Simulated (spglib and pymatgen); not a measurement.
Space group P4/mbm (No. 127); a = b = 7.458 Å, c = 4.263 Å, α = β = γ = 90.00°

```
atom  site  symmetry       x       y       z
----  ----  --------  ------  ------  ------
Li      2a     4/m..  0.0000  0.0000  0.0000
Nd      4h      m.2m  0.1812  0.3188  0.5000
Si      4g      m.2m  0.3858  0.1142  0.0000
```

Task: Expand the sites to the full conventional cell.

Result: 10 atoms, in fractional coordinates:

| atom | x | y | z |
|---|---|---|---|
| Li | 0.0000 | 0.0000 | 0.0000 |
| Li | 0.5000 | 0.5000 | 0.0000 |
| Nd | 0.1812 | 0.3188 | 0.5000 |
| Nd | 0.3188 | 0.8188 | 0.5000 |
| Nd | 0.6812 | 0.1812 | 0.5000 |
| Nd | 0.8188 | 0.6812 | 0.5000 |
| Si | 0.1142 | 0.6142 | 0.0000 |
| Si | 0.3858 | 0.1142 | 0.0000 |
| Si | 0.6142 | 0.8858 | 0.0000 |
| Si | 0.8858 | 0.3858 | 0.0000 |

Coordinates from mp-1091362 of the Materials Project (computed, not measured). Analysis: spglib and pymatgen, 0.01 Å.
